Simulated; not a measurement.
Consider Ti2CO2/Ti2CO2 (MXene bilayer).

The cell holds 10 atoms: 2 C, 4 Ti and 4 O. Its edges and angles: a = 2.983 Å, b = 2.983 Å, c = 46.400 Å, α = 90.0°, β = 90.0°, γ = 120.0°. Regions: layer 1 (Ti2CO2), 5 atoms (1 C, 2 Ti and 2 O); layer 2 (Ti2CO2), 5 atoms (1 C, 2 Ti and 2 O). Vacuum lies along c.

```xyz
10
Lattice="2.9827 0.0000 0.0000 -1.4913 2.5831 0.0000 0.0000 0.0000 46.4000" Properties=species:S:1:pos:R:3
C     0.0000    0.0000   19.6083
Ti    0.0000    1.7220   20.9001
Ti    1.4913    0.8610   18.3162
O     1.4913    0.8610   21.8046
O     0.0000    1.7220   17.4065
C     0.0000    1.7220   26.7917
Ti    1.4913    0.8610   28.0838
Ti    0.0000    0.0000   25.4999
O     0.0000    0.0000   28.9935
O     1.4913    0.8610   24.5954
```

The structure was relaxed with PBEsol-D3(BJ). In the band run's own cell and settings the largest force is 0.09 eV/Å. The runs that relaxed it are not among those shown.

Gaps computed with an electronic-structure code without a self-energy: PBEsol 0.21 eV, PBEsol+SOC 0.20 eV and HSE06 0.98 eV.

What gap should G0W0 on PBEsol give (6×6×1 mesh, 331 empty bands, screening to 55 eV, PAW set soft_1 files)?

About 0.98 eV: on its mesh the run moves the gap from 0.20 eV by +0.79 eV. A band edge moves to another state on the way. Among the scalar-relativistic levels given, HSE06 is nearest (+0.00 eV). Bands and cutoff are finite, so the gap is not at the basis limit. The miss can reach some tenths of an eV and take either sign; the mesh is an error of its own. The mesh in the plane is coarse for a sheet; gap and any exciton binding can still move on denser ones. The program marks a band-edge row as in doubt, so the gap is less sure than its digits.

Wall times in the study that this comes from, which may hold more runs than are used here (Ti2CO2, 10 atoms, cutoff 420 eV), all on 4 threads of Arm Neoverse V1, shared host:

| run | level | k-mesh | empty bands | screening cutoff | frequencies | wall time |
| --- | --- | --- | --- | --- | --- | --- |
| SCF and bands | PBEsol | 9×9×1 | – | – | – | 11 s |
| G0W0 | PBEsol | 6×6×1 | 331 | 55 eV | contour deformation | 2.8 min |
| SCF and bands | HSE06 | 6×6×1 | – | – | – | 2.5 min |
| SCF and bands | PBEsol, spin-orbit | 9×9×1 | – | – | – | 78 s |

[Paths, hosts, dates, memory and timing lines, banners, echoed tables and standing remarks are left out of the program output.]

[Logs are printed without paths, hosts, clocks, repeated set-up lines and the standing remarks that a program may print on its own settings, such as how far it seeks lower states.]

[Runs of the session that timed out or met a known fault of the program may be left out.]

[Cells called generated may have been cut or substituted from an entry of the Crystallography Open Database or the Materials Project.]

[Hosts, paths, dates, database ids (printed as entryN), source tags and the programs' standing remarks are cut or masked in the printed files.]
